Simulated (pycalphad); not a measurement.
## Effect of Cu content in Al-Fe-Cu

Source of the numbers: pycalphad with the COST 507 light-alloy database (1999); pressure 1 atm. These are 1990s assessments: newer ones move some temperatures and phases. The system is extrapolated from its subsystems; higher-order compounds may be missing. Amounts are mole fractions of atoms.

### Question
One of these alloys has its liquidus at 1243 K, its solidus at 821 K, and holds liquid 0.74, AL13FE4 0.26 at 890 K. Which?
(A) Al-6.23Fe-0.36Cu (at.%)
(B) Al-6.23Fe-1.06Cu (at.%)
(C) Al-6.23Fe-1.42Cu (at.%)
(D) Al-6.23Fe-0.71Cu (at.%)
(E) Al-6.23Fe-2.13Cu (at.%)
(F) Al-6.23Fe-5.68Cu (at.%)

### Answer
F, Al-6.23Fe-5.68Cu (at.%). The others: Al-6.23Fe-0.36Cu (at.%), liquidus 1205, solidus 901; Al-6.23Fe-0.71Cu (at.%), liquidus 1208, solidus 877; Al-6.23Fe-1.06Cu (at.%), liquidus 1210, solidus 856; Al-6.23Fe-1.42Cu (at.%), liquidus 1213, solidus 838; Al-6.23Fe-2.13Cu (at.%), liquidus 1218, solidus 821

Database names, with the compositions (at.%) that they take in these runs: AL13FE4: Al 76 Fe 24.
